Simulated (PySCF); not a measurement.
Na₃, SMILES [Na][Na][Na] (connectivity only; charge and spin as stated), neutral, multiplicity 2. Atoms are numbered in the order given.

```xyz
3

Na     0.0000    -2.2341     0.7717
Na     0.0000     2.2341     0.7717
Na     0.0000     0.0000    -1.5434
```
Charge 0, spin multiplicity 2.

The structure is a stationary point at B3LYP-D3(BJ)/def2-TZVP.

All values below come from B3LYP/def2-TZVPD in PySCF.

Mulliken values depend strongly on the basis, most of all with diffuse functions as here. ESP charges are fitted to the potential on shells at 1.4 to 2.0 van der Waals radii. Atomic charges (e):

```tsv
atom	meta-Löwdin	ESP fit	Mulliken spin
Na1	[?]	-0.01	0.50
Na2	[?]	-0.01	0.50
Na3	[?]	0.02	0.00
```

Fill in the missing entries. (The exact figures need the calculation; the answer reports its results.)


- Na1, meta-Löwdin: -0.05
- Na2, meta-Löwdin: -0.05
- Na3, meta-Löwdin: 0.10
